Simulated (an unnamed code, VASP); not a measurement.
**Mo2NOF (Mo2NOF MXene monolayer): VASP beside the unnamed code**

One calculation is typed for both programs; each brings its own data sets. How far apart do they land? Of the first pair: The structure shown is the start of the unnamed-code relaxation below; VASP solves that cell, so the two are compared at the walk's first step.

Main program and level: unnamed code; plane waves, with VASP 6.6.1 beside it; PBE with D3(BJ).

## (1) Set-up

The cell holds 5 atoms: 1 F, 2 Mo, 1 N and 1 O. Its edges and angles: a = 2.953 Å, b = 2.953 Å, c = 39.820 Å, α = 90.0°, β = 90.0°, γ = 120.0°. Vacuum lies along c.

## (2) the unnamed code: relaxation, PBE with D3(BJ)

The unnamed code runs on its default PAW (the set named soft_2) files.

The two programs are compared at the cell with which this relaxation starts, whose forces are those of its first step.

Contents of input.yaml:

```yaml
crystal:
  lattice:
    - [2.953236, 0.0, 0.0]
    - [-1.476618, 2.5575773994, 0.0]
    - [0.0, 0.0, 39.8199344235]
  atoms:
    - { symbol: F, position: [0.3333333333, 0.6666666667, 0.4445009831] }
    - { symbol: Mo, position: [0.6666666667, 0.3333333333, 0.468572009] }
    - { symbol: "N", position: [0.0, 0.0, 0.4978354486] }
    - { symbol: Mo, position: [0.3333333333, 0.6666666667, 0.5270988882] }
    - { symbol: O, position: [0.6666666667, 0.3333333333, 0.5554990169] }
  periodic: [true, true, false]
kpoints:
  mp_grid: { grid: [12, 12, 1] }
hamiltonian:
  xc: pbe
  dispersion: d3bj
scf:
  occupations: { method: fermi_dirac, width: 0.05 }
  convergence: { dr2_threshold: 1.0e-09 }
relax:
  f_tol: 0.004
  max_steps: 90
  cell: {}
output:
  write_potential: true
  write_density: true
  volumetric_format: npy
```

Command:

```bash
dft run input.yaml --threads 4 --pin off --max-ram 6144MiB --backend cpu --events-out ev --progress --plain --runs-dir out
```

Numbers of over 12 decimals in the logs are rounded to 6 here.

Output:

```text
Warning: relax.cell: scf.convergence.dr2_threshold = 1e-9 eV is looser than the 2.40460326999e-10 eV advised for a relaxation that steers and ends on the stress (1e-10 eV for each atom of the cell: 5, times the square of relax.cell.stress_2d_tol = 0.05 N/m over 14.4 Å (the atoms' height at the walk's start and 5 Å past either face), 3.467e-2 GPa, over a crystal's default 0.05). What an SCF threshold leaves in a stress goes as its square root, and in the free energy as the threshold itself, and one threshold admits the most on a small cell: [figures from the program's tests cut] Set scf.convergence.dr2_threshold to 2.40460326999e-10 eV or tighter. [rest of the remark cut]
Engine: dft, aarch64-unknown-linux-gnu
Pseudopotentials: kind: paw
Pseudopotential: F, paw, valence charge 7, recommended cutoff 420 eV (normal), F.paw
Pseudopotential: Mo, paw, valence charge 14, recommended cutoff 420 eV (normal), Mo.paw
Pseudopotential: N, paw, valence charge 5, recommended cutoff 420 eV (normal), N.paw
Pseudopotential: O, paw, valence charge 6, recommended cutoff 420 eV (normal), O.paw
Functional definition: PBE
  parameter kappa = 0.804
  parameter beta = 0.066725
  exchange = pbe_x(kappa = kappa, mu = beta*pi^2/3)
  correlation = pbe_c(beta = beta)
Crystal: 5 atoms, lattice volume = 300.765 Å³
Basis set: ecut = 420 eV, 5761 PW (Γ), exchange–correlation on 40×40×540 points (8 copies of the dense FFT grid, shifted against one another)
Bands: 28, of which v1, the nominal top of the filled ones, is band 23 counted from 1 (22 counted from 0)
Symmetry: 6 space group operations
Space group: P3m1 (ITA 156), of the structure as read, at distance tolerance 6.7e-5 Å
k-points: 19 of 144 (time reversal used)
Non-local potential: F, projectors of the file, l = 0: 2, l = 1: 2, l = 2: 1
Non-local potential: Mo, projectors of the file, l = 0: 3, l = 1: 2, l = 2: 2, l = 3: 1
Non-local potential: N, projectors of the file, l = 0: 2, l = 1: 2, l = 2: 1
Non-local potential: O, projectors of the file, l = 0: 2, l = 1: 2, l = 2: 1
PAW form: soft (Blöchl's): semilocal exchange-correlation on the pseudo side does not see the compensation charge
PAW one-centre angular grid: F, 110 points (default); XC on 64 Gauss nodes
PAW one-centre angular grid: Mo, 590 points (default); XC on 64 Gauss nodes
PAW one-centre angular grid: N, 110 points (default); XC on 64 Gauss nodes
PAW one-centre angular grid: O, 110 points (default); XC on 64 Gauss nodes
Initial density: superposition of atomic densities (neutral atoms: chi_scale 0, normalization atom), corrected by the library's trained network
Initial wavefunctions: pseudopotential atomic-orbital guess
Functional: x = pbe(κ = 0.804, μ = 0.219515), c = pbe(β = 0.066725)
SCF iter   1: F=—  HF=-11670.450665 eV  |F-HF|=—  |Δ(HF+E_count)|=         —  Δρ=5.04e-3  dr2=9.46e-2  ethr=1.77e-3  ⟨swp⟩=13.9  Hψ=4363  notcnv=0
preconditioner: auto → LDOS  [metal: Δε(μ)=0.064 eV  Ē_g=9.403 eV  σ=0.050 eV  W_gap=0.29  n_scr=24 (ndim 8)  ℏωp=11.3 eV  f_vac=0.817  D(μ)=5.25/eV (n_scr^D=22)  β→1.0]
SCF iter   2: F=—  HF=-11670.442226 eV  |F-HF|=—  |Δ(HF+E_count)|=   8.44e-3  Δρ=2.60e-3  dr2=1.83e-2  ethr=2.06e-4  ⟨swp⟩=4.5  Hψ=1543  notcnv=0
SCF iter   3: F=—  HF=-11670.440561 eV  |F-HF|=—  |Δ(HF+E_count)|=   1.67e-3  Δρ=1.41e-3  dr2=1.03e-2  ethr=3.97e-5  ⟨swp⟩=3.4  Hψ=1373  notcnv=0
SCF iter   4: F=—  HF=-11670.439818 eV  |F-HF|=—  |Δ(HF+E_count)|=   7.43e-4  Δρ=4.97e-4  dr2=8.28e-4  ethr=2.23e-5  ⟨swp⟩=3.3  Hψ=983  notcnv=0
SCF iter   5: F=—  HF=-11670.439936 eV  |F-HF|=—  |Δ(HF+E_count)|=   1.18e-4  Δρ=1.77e-4  dr2=1.83e-4  ethr=1.80e-6  ⟨swp⟩=3.4  Hψ=1279  notcnv=0
SCF iter   6: F=—  HF=-11670.440006 eV  |F-HF|=—  |Δ(HF+E_count)|=   6.94e-5  Δρ=4.32e-5  dr2=1.77e-5  ethr=3.97e-7  ⟨swp⟩=3.3  Hψ=1095  notcnv=0
SCF iter   7: F=—  HF=-11670.440040 eV  |F-HF|=—  |Δ(HF+E_count)|=   3.45e-5  Δρ=2.62e-5  dr2=9.69e-6  ethr=3.86e-8  ⟨swp⟩=3.5  Hψ=1163  notcnv=0
SCF iter   8: F=—  HF=-11670.440037 eV  |F-HF|=—  |Δ(HF+E_count)|=   2.73e-6  Δρ=9.76e-6  dr2=1.45e-6  ethr=2.11e-8  ⟨swp⟩=1.5  Hψ=589  notcnv=0
SCF iter   9: F=—  HF=-11670.440093 eV  |F-HF|=—  |Δ(HF+E_count)|=   5.61e-5  Δρ=3.37e-6  dr2=7.60e-8  ethr=3.15e-9  ⟨swp⟩=2.9  Hψ=969  notcnv=0
SCF iter  10: F=—  HF=-11670.440094 eV  |F-HF|=—  |Δ(HF+E_count)|=   2.18e-7  Δρ=1.73e-6  dr2=2.14e-8  ethr=1.65e-10  ⟨swp⟩=4.0  Hψ=1379  notcnv=0
[...]
preconditioner: auto → LDOS  [metal: Δε(μ)=0.123 eV  Ē_g=9.682 eV  σ=0.050 eV  W_gap=0.49  n_scr=24 (ndim 8)  ℏωp=12.4 eV  f_vac=0.790  D(μ)=2.69/eV (n_scr^D=16)  β→1.0]
SCF iter   2: F=—  HF=-11673.071948 eV  |F-HF|=—  |Δ(HF+E_count)|=   1.55e-5  Δρ=5.98e-5  dr2=9.65e-6  ethr=3.22e-7  ⟨swp⟩=3.4  Hψ=936  notcnv=0
SCF iter   3: F=—  HF=-11673.072039 eV  |F-HF|=—  |Δ(HF+E_count)|=   9.15e-5  Δρ=1.50e-5  dr2=5.26e-7  ethr=2.10e-8  ⟨swp⟩=3.7  Hψ=1207  notcnv=0
SCF iter   4: F=—  HF=-11673.072111 eV  |F-HF|=—  |Δ(HF+E_count)|=   7.16e-5  Δρ=3.79e-6  dr2=3.01e-8  ethr=1.14e-9  ⟨swp⟩=3.5  Hψ=1236  notcnv=0
SCF iter   5: F=—  HF=-11673.072111 eV  |F-HF|=—  |Δ(HF+E_count)|=   1.66e-7  Δρ=1.17e-6  dr2=5.15e-9  ethr=6.55e-11  ⟨swp⟩=3.4  Hψ=1271  notcnv=0
SCF iter   6: F=—  HF=-11673.072111 eV  |F-HF|=—  |Δ(HF+E_count)|=   5.27e-8  Δρ=4.60e-7  dr2=1.22e-9  ethr=2.17e-12  ⟨swp⟩=13.8  Hψ=5189  notcnv=0
SCF iter   7: F=-11673.072111 eV  HF=-11673.072111 eV  |F-HF|=1.04e-9  |Δ(HF+E_count)|=   2.52e-8  Δρ=1.04e-7  dr2=7.30e-11  ethr=2.17e-12  ⟨swp⟩=12.2  Hψ=4485  notcnv=0
SCF 12 converged in 7 iterations: F = -11673.072111 eV  dr2 = 7.30e-11
relax step  12: F+E_penalty+E_count = -11673.07211137 eV  Δ(F+E_penalty+E_count) = -5.196e-4 eV  max|allowed force component| = 2.421e-3 eV/Å  Δτ_max = 0.0020 Å  P = -0.031 N/m  Ω = 267.433 Å³  energy of the carried Pulay correction = +3.705e-4 eV  fix = [c, alpha, beta]  reactions: c -0.000 N/m  (7 SCF iters, accepted)
iter 1 solved again at ethr=8.86e-8 eV; its pass at ethr=3.10e-3 eV (dr2=4.08e-5 eV) is discarded
SCF iter   1: F=—  HF=-11673.071522 eV  |F-HF|=—  |Δ(HF+E_count)|=         —  Δρ=9.18e-6  dr2=4.20e-8  ethr=8.86e-8  ⟨swp⟩=7.9  Hψ=7797  notcnv=0
preconditioner: auto → LDOS  [metal: Δε(μ)=0.125 eV  Ē_g=9.681 eV  σ=0.050 eV  W_gap=0.50  n_scr=24 (ndim 8)  ℏωp=12.4 eV  f_vac=0.790  D(μ)=2.69/eV (n_scr^D=16)  β→1.0]
SCF iter   2: F=—  HF=-11673.071679 eV  |F-HF|=—  |Δ(HF+E_count)|=   1.57e-4  Δρ=4.88e-6  dr2=4.09e-8  ethr=9.12e-11  ⟨swp⟩=5.4  Hψ=2063  notcnv=0
SCF iter   3: F=-11673.071679 eV  HF=-11673.071679 eV  |F-HF|=8.94e-9  |Δ(HF+E_count)|=   2.14e-8  Δρ=7.69e-7  dr2=5.77e-10  ethr=2.17e-12  ⟨swp⟩=18.6  Hψ=6714  notcnv=0
SCF 13 converged in 3 iterations: F = -11673.071679 eV  dr2 = 5.77e-10
relax step  13: F+E_penalty+E_count = -11673.07167899 eV  Δ(F+E_penalty+E_count) = +4.324e-4 eV  max|allowed force component| = 2.405e-3 eV/Å  Δτ_max = 0.0000 Å  P = -0.040 N/m  Ω = 267.433 Å³  fix = [c, alpha, beta]  reactions: c -0.000 N/m  stress off target by 3.95e-2 N/m on what of the cell is left free  SCF on the basis re-selected at this cell (its energy is not comparable with the rows above)  (3 SCF iters)
basis re-selected at this cell: Δ(F+E_penalty+E_count) = +4.324e-4 eV, ΔP = -0.009 N/m vs the last step (what re-selecting the basis moved, of the pressure what is left beyond the Pulay correction that the steps carried, after the strain that the cell walked since its last selection, with what the two solves' SCF thresholds leave and, on support functions, any second-order correction that the steps lacked; it is no m [...]
WARN: The output density's exchange-correlation potential varies sharply where the density is thin. Do not read a vacuum level from v_tot or v_xc, or from such a field of the output density. On a cell that repeats whose density bears no net charge and no dipole along the vacuum's axis use v_es (v_loc + v_h of the components); under efield.dipole_correction with no amplitude use v_es + v_field, which holds any externa [...]
SCF converged after 3 iterations
Free energy (F): -11673.071679 eV
Harris-Foulkes:  -11673.071679 eV  (|F-HF|=8.94e-9)
Internal energy: -11673.050213 eV  (E = F + TS)
E sigma→0 (E₀):  -11673.060946 eV
Entropy (-TS):   -0.021466 eV (-4.293 meV/atom)
Fermi energy:    -6.481227 eV
--- Per-component energies (eV) ---
  E_band       = -1211.278670
  E_kinetic    = 1397.418824
  E_local      = -222319.336586  (includes V_loc(G=0)·N_el)
  E_nonlocal   = 452.629733
  E_hartree    = 110198.231765
  E_xc         = -580.727168
  E_vxc        = -731.148983  (∫ρ·V_xc dr)
  E_paw        = -6887.364123  (= ΣΔE_a)
  E_vpaw       = -407.312572  (= ΣTr[D̂ρ^β])
  E_aug_tail   = 0.004644  (compensation charges beyond the density's cutoff)
  E_ewald      = 106067.411945
  E_disp       = -1.319249  (pairwise vdW)
  E_smearing   = -0.021466  (= −TS)
  E_closure    = -0.000000  (closes the sum)
  Σ components = -11673.071679   (vs F -11673.071679, Δ=0.00e0)
--- Forces (eV/Å), atoms counted from 1 ---
  atom   1  F     -0.00000000    -0.00000000    -0.00240283
  atom   2  Mo     0.00000000    -0.00000000     0.00121303
  atom   3  N      0.00000000     0.00000000    -0.00231778
  atom   4  Mo     0.00000000     0.00000000     0.00137657
  atom   5  O      0.00000000     0.00000000     0.00214434
  max |Σ_I F_I| component: 1.33e-5 eV/Å
--- 2D stress c σ (N/m, compression-positive) ---
       -0.039506      -0.000000      -0.000000
       -0.000000      -0.039506      -0.000000
       -0.000000      -0.000000      -0.000000
  P = ½ c Tr σ = -0.0395 N/m
--- Band table (eV; the first three rows and the last of 19) ---
  k-point 0: bands = [... 19 lower, -9.6712, -8.4664, -7.2378, -7.2378, -6.8120, -6.5227, -6.5227, -4.8206, ... 1 higher]
  k-point 1: bands = [... 19 lower, -9.7486, -8.3768, -7.5253, -7.2248, -6.8079, -6.5413, -6.3645, -4.7854, ... 1 higher]
  k-point 2: bands = [... 19 lower, -9.9236, -8.5650, -7.6804, -7.0632, -6.9339, -6.3796, -6.0586, -4.4599, ... 1 higher]
  k-point 18: bands = [... 19 lower, -10.7615, -7.5134, -6.7613, -6.3331, -6.2337, -5.1657, -4.9709, -3.4765, ... 1 higher]
  the weakly bound empty levels are not read free of the cell's end (no_gap_told)
--- Relaxed structure (11 steps of the walk, 11 accepted, 2 SCFs on fresh bases) ---
  F+E_penalty+E_count = -11673.07167899 eV   max|allowed force component| = 2.405e-3 eV/Å   (the final SCF, on the basis selected at the relaxed cell)
  cell:  # Å, volume = 267.4325 Å³
    - [2.784784, 0, 0]
    - [-1.392392, 2.411694, 0]
    - [0, 0, 39.8199344235]
  atoms:
    - { symbol: F, position: [0.333333, 0.666667, 0.425624] }
    - { symbol: Mo, position: [0.666667, 0.333333, 0.463747] }
    - { symbol: N, position: [8.249955764766075e-19, 0, 0.498166] }
    - { symbol: Mo, position: [0.333333, 0.666667, 0.537240] }
    - { symbol: O, position: [0.666667, 0.333333, 0.568730] }
```

The job ended after 73 s (4 threads of Arm Neoverse V1, shared host; peak memory 0.61 GiB).

## (3) VASP: single point, PBE with D3(BJ), start cell, pair 1

The same cell, functional, mesh and smearing now go to VASP, with its own data sets.

Lines of VASP's logs that name or quote its potential files are left out.

Contents of INCAR:

```
SYSTEM = Mo2NOF
PREC = Accurate
ENCUT = 520
EDIFF = 1E-06
NELM = 120
ISMEAR = -1
SIGMA = 0.05
LREAL = .FALSE.
ALGO = Normal
GGA = PE
IVDW = 12
NBANDS = 29
LASPH = .TRUE.
LORBIT = 11
LWAVE = .FALSE.
LCHARG = .FALSE.
ISIF = 2
LDIPOL = .TRUE.
IDIPOL = 3
DIPOL = 0.5 0.5 0.499
LVHAR = .TRUE.
GGA_COMPAT = .FALSE.
NELMDL = -8
KPAR = 2
```

Contents of POSCAR:

```
Mo2NOF
1.0
    2.9532360000      0.0000000000      0.0000000000
   -1.4766180000      2.5575770000      0.0000000000
    0.0000000000      0.0000000000     39.8199340000
F Mo N O
1 2 1 1
Direct
    0.3333334637      0.6666669273      0.4445009879
    0.6666667318      0.3333334637      0.4685720222
    0.3333334637      0.6666669273      0.5270988897
    0.0000000000      0.0000000000      0.4978354560
    0.6666667318      0.3333334637      0.5554990121
```

Contents of KPOINTS:

```
Automatic mesh
0
Gamma
12 12 1
0 0 0
```

Potentials, in the order of the species: F, Mo_sv, N and O (PBE family, release 64).

Command:

```bash
mpirun -np 2 vasp_std
```

Output:

```text
[banner, memory and clock lines left out]
running    2 mpi-ranks, on    1 nodes
 distrk:  each k-point on    1 cores,    2 groups
 distr:  one band on    1 cores,    1 groups

 POSCAR found type information on POSCAR F MoN O
 POSCAR found :  4 types and       5 ions
 LDA part: xc-table for (Slater+PW92), standard interpolation
 POSCAR, INCAR and KPOINTS ok, starting setup
 FFT: planning ... GRIDC
 FFT: planning ... GRID_SOFT
 FFT: planning ... GRID
 WAVECAR not read
 entering main loop
       N       E                     dE             d eps       ncg     rms          rms(c)
DAV:   1     0.417123730933E+03    0.41712E+03   -0.25577E+04  1526   0.127E+03
DAV:   2    -0.113736323587E+02   -0.42850E+03   -0.41931E+03  1432   0.343E+02
DAV:   3    -0.455755323081E+02   -0.34202E+02   -0.32955E+02  1290   0.939E+01
DAV:   4    -0.467396726010E+02   -0.11641E+01   -0.11255E+01  1461   0.159E+01
DAV:   5    -0.467616479683E+02   -0.21975E-01   -0.21203E-01  1366   0.187E+00
DAV:   6    -0.467622729563E+02   -0.62499E-03   -0.62044E-03  1442   0.283E-01
DAV:   7    -0.467622951355E+02   -0.22179E-04   -0.22173E-04  1395   0.424E-02
DAV:   8    -0.467622963554E+02   -0.12200E-05   -0.12193E-05  1242   0.787E-03    0.557E+01
DAV:   9    -0.434301212855E+02    0.33322E+01   -0.57619E+01  1265   0.524E+01    0.313E+01
DAV:  10    -0.870902430204E+02   -0.43660E+02   -0.37242E+02  1534   0.954E+01    0.498E+01
DAV:  11    -0.541627549670E+02    0.32927E+02   -0.64764E+01  1357   0.502E+01    0.242E+01
DAV:  12    -0.435989143634E+02    0.10564E+02   -0.78952E+01  1499   0.474E+01    0.134E+01
DAV:  13    -0.401034615927E+02    0.34955E+01   -0.31326E+01  1447   0.237E+01    0.810E+00
DAV:  14    -0.399147143351E+02    0.18875E+00   -0.15499E+00  1332   0.601E+00    0.583E+00
[...]
DAV:  27    -0.395610271863E+02   -0.47092E-04   -0.47206E-06  1079   0.127E-02    0.105E-02
DAV:  28    -0.395610543253E+02   -0.27139E-04   -0.26622E-06  1021   0.742E-03    0.559E-03
DAV:  29    -0.395610672295E+02   -0.12904E-04   -0.15912E-06   964   0.699E-03    0.125E-03
DAV:  30    -0.395610754015E+02   -0.81720E-05   -0.97394E-07   916   0.550E-03    0.261E-03
DAV:  31    -0.395610785653E+02   -0.31638E-05   -0.23429E-07   815   0.351E-03    0.141E-03
DAV:  32    -0.395610799746E+02   -0.14093E-05   -0.52274E-08   781   0.960E-04    0.119E-03
DAV:  33    -0.395610814846E+02   -0.15100E-05   -0.12292E-07   832   0.910E-04    0.521E-04
DAV:  34    -0.395610819764E+02   -0.49180E-06   -0.22738E-08   771   0.610E-04
   1 F= -.40851242E+02 E0= -.40830751E+02  d E =-.409825E-01
```

[end of part 1 of 2]

[Lines on the potential files, build, host, timing and source positions are cut from VASP's logs without a mark.]

[Logs are printed without paths, hosts, clocks, repeated set-up lines and the standing remarks that a program may print on its own settings, such as how far it seeks lower states.]

[Hosts, paths, dates, database ids (printed as entryN), source tags and the programs' standing remarks are cut or masked in the printed files.]

[VASP runs that did not converge can be left out without a line of their own.]
